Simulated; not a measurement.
Level of theory: the program with PBE-D3(BJ)/def2-SVP. No frequencies were computed at this level.

Input for the program:
```yaml
crystal:
  periodic: [false, false, false]
  atoms:
    - { symbol: P, position_ang: [0.011978, 0.010932, 0.020153] }
    - { symbol: Si, position_ang: [-1.354533, -1.344145, 1.366696] }
    - { symbol: Si, position_ang: [-1.35483, 1.350709, -1.347469] }
    - { symbol: Si, position_ang: [1.335797, -1.317278, -1.316325] }
    - { symbol: Si, position_ang: [1.365305, 1.35328, 1.370285] }
    - { symbol: Si, position_ang: [-2.695303, -2.712209, 0.018122] }
    - { symbol: Si, position_ang: [-2.72071, 0.015323, -2.748505] }
    - { symbol: Si, position_ang: [-2.697026, -0.017565, 2.736241] }
    - { symbol: Si, position_ang: [-2.681341, 2.725751, 0.00055] }
    - { symbol: Si, position_ang: [0.003649, -2.71657, -2.729591] }
    - { symbol: Si, position_ang: [0.015952, -2.725875, 2.705605] }
    - { symbol: Si, position_ang: [-0.043279, 2.757323, -2.728119] }
    - { symbol: Si, position_ang: [-0.008608, 2.739647, 2.719675] }
    - { symbol: Si, position_ang: [2.714479, -2.719857, -0.003256] }
    - { symbol: Si, position_ang: [2.755026, -0.011854, -2.684629] }
    - { symbol: Si, position_ang: [2.723783, 0.012412, 2.740989] }
    - { symbol: Si, position_ang: [2.693514, 2.721256, -0.010501] }
    - { symbol: Si, position_ang: [-4.092137, -1.371111, -1.3618] }
    - { symbol: Si, position_ang: [-4.059269, 1.331353, 1.372792] }
    - { symbol: Si, position_ang: [-1.344358, -4.051778, -1.347167] }
    - { symbol: Si, position_ang: [-1.373271, -1.335108, -4.094449] }
    - { symbol: Si, position_ang: [-1.365842, 1.358608, 4.049718] }
    - { symbol: Si, position_ang: [-1.339537, 4.032457, 1.34266] }
    - { symbol: Si, position_ang: [1.350725, -4.068221, 1.383219] }
    - { symbol: Si, position_ang: [1.350236, -1.355573, 4.073886] }
    - { symbol: Si, position_ang: [1.348938, 1.316792, -4.080022] }
    - { symbol: Si, position_ang: [1.351535, 4.067433, -1.365519] }
    - { symbol: Si, position_ang: [4.094758, -1.359849, 1.353029] }
    - { symbol: Si, position_ang: [4.074326, 1.362474, -1.323422] }
    - { symbol: Si, position_ang: [-5.423183, 0.001532, -0.001612] }
    - { symbol: Si, position_ang: [-0.023682, -5.413178, 0.035628] }
    - { symbol: Si, position_ang: [-0.0268, 0.012907, -5.414515] }
    - { symbol: Si, position_ang: [0.000709, -0.015421, 5.433638] }
    - { symbol: Si, position_ang: [-0.001119, 5.39994, 0.035316] }
    - { symbol: Si, position_ang: [5.408528, -0.005281, 0.001972] }
    - { symbol: Si, position_ang: [-4.091715, -4.064002, 1.352897] }
    - { symbol: Si, position_ang: [-4.035231, -1.36063, 4.096365] }
    - { symbol: Si, position_ang: [-4.049777, 1.37275, -4.061699] }
    - { symbol: Si, position_ang: [-4.053688, 4.105016, -1.358369] }
    - { symbol: Si, position_ang: [-1.365922, -4.041391, 4.065333] }
    - { symbol: Si, position_ang: [-1.403284, 4.07209, -4.09063] }
    - { symbol: Si, position_ang: [1.331914, -4.075401, -4.065977] }
    - { symbol: Si, position_ang: [1.376858, 4.075323, 4.056058] }
    - { symbol: Si, position_ang: [4.058139, -4.06287, -1.364898] }
    - { symbol: Si, position_ang: [4.04906, -1.342468, -4.05046] }
    - { symbol: Si, position_ang: [4.074329, 1.362771, 4.101056] }
    - { symbol: Si, position_ang: [4.05523, 4.074324, 1.328722] }
    - { symbol: Si, position_ang: [-5.415265, -2.704462, 2.721836] }
    - { symbol: Si, position_ang: [-5.452759, 2.660383, -2.697949] }
    - { symbol: Si, position_ang: [-2.709041, -5.437776, 2.759313] }
    - { symbol: Si, position_ang: [-2.708258, -2.71827, 5.420095] }
    - { symbol: Si, position_ang: [-2.713814, 2.734896, -5.42762] }
    - { symbol: Si, position_ang: [-2.703054, 5.417886, -2.767616] }
    - { symbol: Si, position_ang: [2.708479, -5.42959, -2.705507] }
    - { symbol: Si, position_ang: [2.723068, -2.719325, -5.414738] }
    - { symbol: Si, position_ang: [2.711456, 2.738903, 5.445115] }
    - { symbol: Si, position_ang: [2.720926, 5.467144, 2.707431] }
    - { symbol: Si, position_ang: [5.426857, -2.731313, -2.699435] }
    - { symbol: Si, position_ang: [5.419611, 2.707334, 2.690356] }
    - { symbol: H, position_ang: [-4.943621, -2.182088, -2.201522] }
    - { symbol: H, position_ang: [-4.903797, 2.204052, 2.208514] }
    - { symbol: H, position_ang: [-2.180653, -4.953938, -2.170052] }
    - { symbol: H, position_ang: [-2.21409, -2.214326, -4.944771] }
    - { symbol: H, position_ang: [-2.173769, 2.194373, 4.942964] }
    - { symbol: H, position_ang: [-2.209739, 4.911272, 2.185657] }
    - { symbol: H, position_ang: [2.197353, -4.907105, 2.207887] }
    - { symbol: H, position_ang: [2.232092, -2.200436, 4.919899] }
    - { symbol: H, position_ang: [2.221886, 2.212963, -4.893253] }
    - { symbol: H, position_ang: [2.189125, 4.925174, -2.20868] }
    - { symbol: H, position_ang: [4.866379, -2.199496, 2.233816] }
    - { symbol: H, position_ang: [4.879549, 2.209474, -2.22511] }
    - { symbol: H, position_ang: [-6.269379, 0.828555, -0.82738] }
    - { symbol: H, position_ang: [-6.292185, -0.841763, 0.810548] }
    - { symbol: H, position_ang: [0.831552, -6.268765, -0.865131] }
    - { symbol: H, position_ang: [-0.840622, -6.309993, 0.836454] }
    - { symbol: H, position_ang: [0.845005, -0.801936, -6.272047] }
    - { symbol: H, position_ang: [-0.849675, 0.857543, -6.285395] }
    - { symbol: H, position_ang: [0.859869, 0.830893, 6.309444] }
    - { symbol: H, position_ang: [-0.854352, -0.854969, 6.306502] }
    - { symbol: H, position_ang: [0.799615, 6.255665, 0.837368] }
    - { symbol: H, position_ang: [-0.790897, 6.238111, -0.825411] }
    - { symbol: H, position_ang: [6.284312, 0.845424, 0.839842] }
    - { symbol: H, position_ang: [6.323157, -0.84072, -0.828865] }
    - { symbol: H, position_ang: [-4.903309, -4.879824, 0.529233] }
    - { symbol: H, position_ang: [-4.931375, -0.539445, 4.902063] }
    - { symbol: H, position_ang: [-4.935259, 0.491689, -4.92973] }
    - { symbol: H, position_ang: [-4.890504, 4.922458, -0.532325] }
    - { symbol: H, position_ang: [-0.517743, -4.906627, 4.931864] }
    - { symbol: H, position_ang: [-0.530089, 4.90357, -4.936683] }
    - { symbol: H, position_ang: [0.52116, -4.925186, -4.926597] }
    - { symbol: H, position_ang: [0.52902, 4.932056, 4.928861] }
    - { symbol: H, position_ang: [4.921988, -4.922888, -0.508297] }
    - { symbol: H, position_ang: [4.931366, -0.515261, -4.926251] }
    - { symbol: H, position_ang: [4.908317, 0.515844, 4.885143] }
    - { symbol: H, position_ang: [4.922693, 4.899075, 0.508689] }
    - { symbol: H, position_ang: [-6.255669, -1.893014, 1.876643] }
    - { symbol: H, position_ang: [-6.259023, -3.572847, 3.553045] }
    - { symbol: H, position_ang: [-6.255588, 3.597116, -3.567876] }
    - { symbol: H, position_ang: [-6.288132, 1.884763, -1.888833] }
    - { symbol: H, position_ang: [-1.891283, -6.261273, 1.895635] }
    - { symbol: H, position_ang: [-3.549282, -6.267974, 3.545812] }
    - { symbol: H, position_ang: [-1.882131, -1.872225, 6.2882] }
    - { symbol: H, position_ang: [-3.580626, -3.542197, 6.282496] }
    - { symbol: H, position_ang: [-1.86064, 1.849903, -6.285469] }
    - { symbol: H, position_ang: [-3.573397, 3.593924, -6.300755] }
    - { symbol: H, position_ang: [-1.872372, 6.25824, -1.86936] }
    - { symbol: H, position_ang: [-3.586432, 6.293946, -3.565092] }
    - { symbol: H, position_ang: [3.570067, -6.267947, -3.549233] }
    - { symbol: H, position_ang: [1.870868, -6.305898, -1.869291] }
    - { symbol: H, position_ang: [3.548747, -3.569389, -6.270985] }
    - { symbol: H, position_ang: [1.876269, -1.884844, -6.297821] }
    - { symbol: H, position_ang: [3.574039, 3.584402, 6.343026] }
    - { symbol: H, position_ang: [1.896855, 1.88422, 6.297662] }
    - { symbol: H, position_ang: [3.601273, 6.239986, 3.562775] }
    - { symbol: H, position_ang: [1.869917, 6.262166, 1.880761] }
    - { symbol: H, position_ang: [6.252212, -1.831473, -1.852164] }
    - { symbol: H, position_ang: [6.269701, -3.567938, -3.562551] }
    - { symbol: H, position_ang: [6.276154, 3.5658, 3.558089] }
    - { symbol: H, position_ang: [6.274765, 1.880018, 1.86764] }
basis:
  gaussian: { orbitals: def2-svp }
hamiltonian:
  xc: pbe
  dispersion: d3bj
relax:
  max_steps: 150
  f_tol: 0.02
scf:
  lower_state_search: light
magnetization:
  spin_polarized: true
  initial_magnetization: 1
```

Output:

```
[...]
relax step   5: F+E_penalty+E_count = -466818.90759883 eV  Δ(F+E_penalty+E_count) = -1.444e-1 eV  max|allowed force component| = 1.829e-2 eV/Å  Δτ_max = 0.1494 Å  (56 SCF iters, accepted)
these checks for a lower state are left out or cut short: starts, cluster_reference, orbital_swaps, neighbouring_geometries, increment
15055 factors; their error is unknown
1.03 GiB of the device are held for the grids
75.75 GiB of device memory are held for the factors and their scratch space
mean field -466806.89251213 eV, -17154.8368867446 hartree, gradient 1.4e-5 eV, S^2 0.751235; 0 other end points of the search recorded, 0 dependent functions left out
reference -466806.89265051 eV, -17154.8368918302 hartree; 444, 443 occupied and 918, 919 virtual orbitals, 15055 factors
relax step   6: F+E_penalty+E_count = -466818.91208133 eV  Δ(F+E_penalty+E_count) = -4.482e-3 eV  max|allowed force component| = 1.677e-2 eV/Å  Δτ_max = 0.0376 Å  (49 SCF iters, accepted)
15055 factors; their error is unknown
1.03 GiB of the device are held for the grids
75.75 GiB of device memory are held for the factors and their scratch space
mean field evaluation 128: about -466767.3924 eV, gradient 8.3e1 eV
mean field evaluation 160: about -466806.1096 eV, gradient 2.9e0 eV
mean field -466806.89251213 eV, -17154.8368867446 hartree, gradient 1.4e-5 eV, S^2 0.751235; 9 other end points of the search recorded, 0 dependent functions left out
reference -466806.89265051 eV, -17154.8368918301 hartree; 444, 443 occupied and 918, 919 virtual orbitals, 15055 factors
Total energy: -466818.91221971 eV, -17155.2786028510 hartree
Atom 0 at    -0.002582     0.002353     0.003346 Å, force    -0.001385     0.000760     0.000394 eV/Å
Atom 1 at    -1.367360    -1.377006     1.380518 Å, force     0.001321    -0.000688    -0.000101 eV/Å
Atom 2 at    -1.381337     1.374606    -1.379780 Å, force    -0.000341     0.000214    -0.000601 eV/Å
Atom 3 at     1.367077    -1.373441    -1.364532 Å, force     0.003728    -0.003718    -0.002099 eV/Å
Atom 4 at     1.380262     1.370912     1.376950 Å, force     0.001700     0.001037     0.000938 eV/Å
Atom 5 at    -2.718844    -2.719802     0.013440 Å, force    -0.002481     0.002026    -0.004290 eV/Å
Atom 6 at    -2.728505     0.004819    -2.721984 Å, force    -0.002842    -0.008381     0.003567 eV/Å
Atom 7 at    -2.713129    -0.004891     2.725001 Å, force    -0.002984     0.003332    -0.001570 eV/Å
Atom 8 at    -2.723340     2.718880    -0.005799 Å, force    -0.003935     0.000893     0.003789 eV/Å
Atom 9 at     0.000014    -2.719702    -2.714613 Å, force    -0.001453     0.003443    -0.000388 eV/Å
Atom 10 at    -0.002031    -2.721809     2.731109 Å, force     0.003473     0.001579     0.001851 eV/Å
Atom 11 at    -0.012638     2.721952    -2.723220 Å, force     0.010561    -0.001590    -0.002019 eV/Å
Atom 12 at     0.009455     2.720741     2.718667 Å, force    -0.000761    -0.002160     0.001769 eV/Å
Atom 13 at     2.715760    -2.721520     0.000886 Å, force     0.001914    -0.003226     0.005068 eV/Å
Atom 14 at     2.714218    -0.007353    -2.714808 Å, force    -0.005190     0.002056    -0.003304 eV/Å
Atom 15 at     2.728112     0.006284     2.724658 Å, force    -0.001335    -0.002897    -0.001021 eV/Å
Atom 16 at     2.720304     2.719321     0.004015 Å, force     0.000142     0.001066    -0.004117 eV/Å
Atom 17 at    -4.075081    -1.359809    -1.351642 Å, force     0.001836     0.002796     0.002807 eV/Å
Atom 18 at    -4.071735     1.355781     1.363855 Å, force     0.000102     0.001841    -0.005046 eV/Å
Atom 19 at    -1.360793    -4.075588    -1.351668 Å, force     0.000644    -0.002848     0.002881 eV/Å
Atom 20 at    -1.362406    -1.358500    -4.072941 Å, force     0.003290    -0.003209     0.000923 eV/Å
Atom 21 at    -1.350728     1.360045     4.077660 Å, force     0.002881    -0.001784     0.001407 eV/Å
Atom 22 at    -1.358654     4.071547     1.356922 Å, force     0.000799     0.003940     0.000184 eV/Å
Atom 23 at     1.356126    -4.077730     1.365988 Å, force     0.000914     0.000173    -0.005402 eV/Å
Atom 24 at     1.365513    -1.356657     4.079806 Å, force    -0.000931     0.000820    -0.000801 eV/Å
Atom 25 at     1.354356     1.357006    -4.071453 Å, force     0.000066     0.000943     0.001898 eV/Å
Atom 26 at     1.354275     4.072202    -1.359306 Å, force    -0.001351     0.001943     0.002923 eV/Å
Atom 27 at     4.076668    -1.360738     1.359527 Å, force    -0.004226     0.005038     0.001129 eV/Å
Atom 28 at     4.074130     1.354851    -1.357677 Å, force    -0.001151    -0.000371    -0.000716 eV/Å
Atom 29 at    -5.433660     0.008548    -0.002920 Å, force     0.002461    -0.002887     0.002717 eV/Å
Atom 30 at     0.002722    -5.435361     0.000902 Å, force     0.004674     0.000066    -0.001277 eV/Å
Atom 31 at    -0.002496    -0.001055    -5.431599 Å, force     0.001695    -0.005445    -0.001815 eV/Å
Atom 32 at     0.001256    -0.003976     5.438314 Å, force     0.000477     0.003101     0.000453 eV/Å
Atom 33 at     0.004539     5.432952     0.006229 Å, force     0.000007    -0.002388    -0.004003 eV/Å
Atom 34 at     5.434425     0.004905     0.007666 Å, force     0.002758    -0.000721    -0.000908 eV/Å
Atom 35 at    -4.081528    -4.082295     1.383543 Å, force    -0.000005    -0.003147     0.003258 eV/Å
Atom 36 at    -4.077833    -1.369539     4.091332 Å, force    -0.005381    -0.000399     0.000226 eV/Å
Atom 37 at    -4.096683     1.369793    -4.083949 Å, force    -0.001821    -0.000903    -0.008924 eV/Å
Atom 38 at    -4.088762     4.082810    -1.371919 Å, force    -0.001815     0.003207    -0.002962 eV/Å
Atom 39 at    -1.370177    -4.082215     4.099230 Å, force     0.003871    -0.001750    -0.003302 eV/Å
Atom 40 at    -1.380931     4.082077    -4.089611 Å, force     0.002272     0.004302     0.002890 eV/Å
Atom 41 at     1.367359    -4.086481    -4.077519 Å, force     0.005656    -0.002264    -0.006328 eV/Å
Atom 42 at     1.377756     4.089149     4.077804 Å, force     0.001251     0.000387     0.006940 eV/Å
Atom 43 at     4.078853    -4.086334    -1.367853 Å, force     0.005612    -0.004228    -0.000465 eV/Å
Atom 44 at     4.075796    -1.376761    -4.080248 Å, force     0.006778    -0.003297    -0.000181 eV/Å
Atom 45 at     4.092689     1.377765     4.084910 Å, force    -0.000229     0.004594     0.001476 eV/Å
Atom 46 at     4.086705     4.086266     1.366987 Å, force     0.003099     0.003287     0.004260 eV/Å
Atom 47 at    -5.446060    -2.877877     2.891157 Å, force     0.001380    -0.008289     0.009356 eV/Å
Atom 48 at    -5.455502     2.891911    -2.890155 Å, force     0.005341     0.016774    -0.010243 eV/Å
Atom 49 at    -2.880491    -5.445857     2.896098 Å, force    -0.005621     0.001979     0.008287 eV/Å
Atom 50 at    -2.889393    -2.887007     5.459481 Å, force    -0.004711    -0.008354     0.001252 eV/Å
Atom 51 at    -2.895120     2.879864    -5.449778 Å, force    -0.008251     0.012700    -0.003431 eV/Å
Atom 52 at    -2.888110     5.446686    -2.884431 Å, force    -0.008565     0.000670    -0.008084 eV/Å
Atom 53 at     2.887036    -5.450882    -2.886204 Å, force     0.004152     0.000505    -0.006045 eV/Å
Atom 54 at     2.882749    -2.893869    -5.445119 Å, force     0.003979    -0.000366    -0.000468 eV/Å
Atom 55 at     2.887566     2.889638     5.445674 Å, force     0.010025     0.006186     0.001259 eV/Å
Atom 56 at     2.895190     5.453220     2.883977 Å, force     0.008000    -0.006660     0.009846 eV/Å
Atom 57 at     5.443394    -2.884775    -2.878201 Å, force    -0.000513    -0.004580    -0.010234 eV/Å
Atom 58 at     5.452654     2.896206     2.886845 Å, force    -0.001129     0.007550     0.010685 eV/Å
Atom 59 at    -4.938776    -2.242232    -2.224092 Å, force    -0.002161    -0.001592    -0.003508 eV/Å
Atom 60 at    -4.932819     2.233991     2.243265 Å, force    -0.001174     0.001317     0.001569 eV/Å
Atom 61 at    -2.240288    -4.938420    -2.228047 Å, force    -0.001198    -0.001298    -0.001766 eV/Å
Atom 62 at    -2.236268    -2.239988    -4.936424 Å, force    -0.001957     0.000015    -0.000963 eV/Å
Atom 63 at    -2.229462     2.238066     4.939552 Å, force    -0.001074     0.001722     0.002472 eV/Å
Atom 64 at    -2.235228     4.932946     2.237833 Å, force    -0.000684     0.000141     0.000878 eV/Å
Atom 65 at     2.236615    -4.942476     2.239359 Å, force     0.001892    -0.001886     0.002524 eV/Å
Atom 66 at     2.244511    -2.233609     4.942745 Å, force    -0.000927    -0.001144     0.002057 eV/Å
Atom 67 at     2.236609     2.231436    -4.933636 Å, force    -0.000847     0.001727    -0.001306 eV/Å
Atom 68 at     2.232815     4.934596    -2.237125 Å, force     0.001434     0.000867    -0.002227 eV/Å
Atom 69 at     4.940152    -2.239173     2.236072 Å, force     0.003134    -0.003492     0.001905 eV/Å
Atom 70 at     4.936154     2.229514    -2.239658 Å, force     0.001575     0.002372    -0.000427 eV/Å
Atom 71 at    -6.304323     0.876502    -0.868157 Å, force     0.001242    -0.000132     0.000227 eV/Å
Atom 72 at    -6.351197    -0.834028     0.838383 Å, force     0.000301    -0.003005     0.003643 eV/Å
Atom 73 at     0.865249    -6.315888    -0.860051 Å, force    -0.001587     0.002358     0.000350 eV/Å
Atom 74 at    -0.844781    -6.343634     0.847431 Å, force    -0.002924     0.001814     0.000949 eV/Å
Atom 75 at     0.853116    -0.856734    -6.323386 Å, force     0.003278    -0.004159    -0.000725 eV/Å
Atom 76 at    -0.855891     0.851514    -6.328796 Å, force     0.001103     0.000306     0.003450 eV/Å
Atom 77 at     0.848726     0.843360     6.346029 Å, force    -0.000006     0.001061    -0.001417 eV/Å
Atom 78 at    -0.860989    -0.865122     6.318884 Å, force     0.000546     0.000637    -0.002222 eV/Å
Atom 79 at     0.866649     6.312766     0.867695 Å, force     0.001759    -0.001071     0.002755 eV/Å
Atom 80 at    -0.842113     6.342207    -0.839792 Å, force    -0.005256    -0.000692    -0.005152 eV/Å
Atom 81 at     6.309732     0.869483     0.871710 Å, force    -0.001434    -0.001108    -0.000655 eV/Å
Atom 82 at     6.347368    -0.839031    -0.837566 Å, force    -0.002248     0.000517    -0.000509 eV/Å
Atom 83 at    -4.945755    -4.948561     0.493656 Å, force    -0.002026    -0.002652    -0.004605 eV/Å
Atom 84 at    -4.941047    -0.473573     4.952417 Å, force    -0.000785     0.004108     0.001522 eV/Å
Atom 85 at    -4.964284     0.481871    -4.949806 Å, force     0.001353    -0.001252     0.002110 eV/Å
Atom 86 at    -4.951083     4.950814    -0.481648 Å, force    -0.003310     0.000055     0.004971 eV/Å
Atom 87 at    -0.480262    -4.948022     4.964356 Å, force     0.001489    -0.000254     0.000290 eV/Å
Atom 88 at    -0.494156     4.948360    -4.957553 Å, force     0.003636    -0.000998    -0.001642 eV/Å
Atom 89 at     0.472624    -4.950162    -4.939320 Å, force    -0.004021    -0.001482    -0.001072 eV/Å
Atom 90 at     0.485589     4.952922     4.942620 Å, force    -0.002733     0.000342    -0.000553 eV/Å
Atom 91 at     4.945288    -4.950094    -0.477317 Å, force    -0.001921     0.000476     0.004646 eV/Å
Atom 92 at     4.939541    -0.482326    -4.942528 Å, force    -0.000630     0.002897    -0.000642 eV/Å
Atom 93 at     4.960023     0.491989     4.952448 Å, force     0.002112    -0.003994     0.002472 eV/Å
Atom 94 at     4.950949     4.948133     0.472696 Å, force     0.001537     0.001442    -0.003981 eV/Å
Atom 95 at    -6.650205    -2.242383     2.255560 Å, force     0.003136     0.004991    -0.005550 eV/Å
Atom 96 at    -5.951431    -3.883626     3.899501 Å, force     0.004868    -0.000208     0.000555 eV/Å
Atom 97 at    -5.933141     3.906935    -3.903296 Å, force     0.003127    -0.003345     0.002420 eV/Å
Atom 98 at    -6.677753     2.275428    -2.270932 Å, force    -0.000287    -0.005182     0.005464 eV/Å
Atom 99 at    -2.247081    -6.653085     2.264057 Å, force     0.002079     0.002564    -0.004363 eV/Å
Atom 100 at    -3.888127    -5.946011     3.904988 Å, force    -0.004188     0.002614    -0.001040 eV/Å
Atom 101 at    -2.268901    -2.264345     6.678357 Å, force     0.001413     0.002380    -0.003783 eV/Å
Atom 102 at    -3.903385    -3.898866     5.941367 Å, force     0.000129     0.001928    -0.002811 eV/Å
Atom 103 at    -2.264129     2.249506    -6.659546 Å, force    -0.003255    -0.000089     0.005903 eV/Å
Atom 104 at    -3.903214     3.890810    -5.946222 Å, force     0.002620    -0.003889     0.002846 eV/Å
Atom 105 at    -2.251753     6.653280    -2.253824 Å, force     0.003183    -0.005604     0.004787 eV/Å
Atom 106 at    -3.898084     5.949269    -3.890086 Å, force     0.000388    -0.004691     0.000693 eV/Å
Atom 107 at     3.900108    -5.932667    -3.898842 Å, force    -0.000745     0.004281    -0.001366 eV/Å
Atom 108 at     2.266930    -6.670817    -2.265644 Å, force    -0.004515     0.002950     0.006049 eV/Å
Atom 109 at     3.894721    -3.904175    -5.933510 Å, force     0.000987    -0.002583     0.005701 eV/Å
Atom 110 at     2.258924    -2.269605    -6.661235 Å, force    -0.007603     0.006661     0.004165 eV/Å
Atom 111 at     3.894146     3.898982     5.947745 Å, force    -0.001690    -0.001155    -0.005461 eV/Å
Atom 112 at     2.253990     2.257459     6.652725 Å, force    -0.005270    -0.004578    -0.003605 eV/Å
Atom 113 at     3.908090     5.936613     3.895993 Å, force    -0.000264    -0.002963     0.000103 eV/Å
Atom 114 at     2.272106     6.671506     2.263901 Å, force    -0.004206     0.001198    -0.007490 eV/Å
Atom 115 at     6.648353    -2.248213    -2.244928 Å, force    -0.004043     0.001021     0.002518 eV/Å
Atom 116 at     5.946580    -3.892982    -3.885330 Å, force    -0.003957     0.002077     0.001436 eV/Å
Atom 117 at     5.934117     3.911498     3.897728 Å, force    -0.003784    -0.001901    -0.001660 eV/Å
Atom 118 at     6.673304     2.275295     2.268212 Å, force    -0.004061    -0.003098    -0.005218 eV/Å
Dipole moment:     0.004022    -0.016449     0.001871 e Å
```
